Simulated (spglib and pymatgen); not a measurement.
The cell below is in an arbitrary setting: basis, origin, orientation and order of atoms are not standard.

```xyz
15
Lattice="-0.6551 5.2372 8.1788 -2.7040 9.9237 -0.7787 -5.4154 8.0865 0.1805" Properties=species:S:1:pos:R:3 pbc="T T T"
K     -1.5951     7.7942     5.8978
Nb    -4.2212    12.7171     4.8761
Nb    -2.5450     5.6736     2.1784
Nb    -4.6441     8.2264     1.1342
Nb    -4.3843    10.9578     7.1000
Nb    -3.3063    10.2113     2.6632
Nb    -5.4054    12.7641     1.6190
S     -2.7444    10.7459     5.2445
S     -4.3425    10.5910     0.4306
S     -2.1250     4.0681     0.3214
S     -5.8611    12.9291     6.7317
S     -5.8254    14.3696     3.4760
S     -5.6666    10.9790     3.5324
S     -3.6079     7.8468     3.3668
S     -2.2838     7.4587     0.2651
```

Q: What is the symmetry of this crystal? Give space group, standard cell and sites.

A: Trigonal, point group -3, Pearson symbol hP15; the primitive cell holds 15 atoms. Sites, in one of the equivalent choices of origin:

Space group P-3 (No. 147); a = b = 9.7340 Å, c = 3.4128 Å, α = β = 90.00°, γ = 120.00°

| atom | site | symmetry | x | y | z |
|---|---|---|---|---|---|
| K | 1b | -3.. | 0.0000 | 0.0000 | 0.5000 |
| Nb | 6g | 1 | 0.4864 | 0.1094 | 0.2507 |
| S | 2d | 3.. | 0.3333 | 0.6667 | 0.2493 |
| S | 6g | 1 | 0.3453 | 0.2874 | 0.2482 |

The structure is the DFT-relaxed one (GGA, GGA+U or r2SCAN) of Materials Project entry mp-1223960. Analysis: spglib and pymatgen, 0.01 Å.
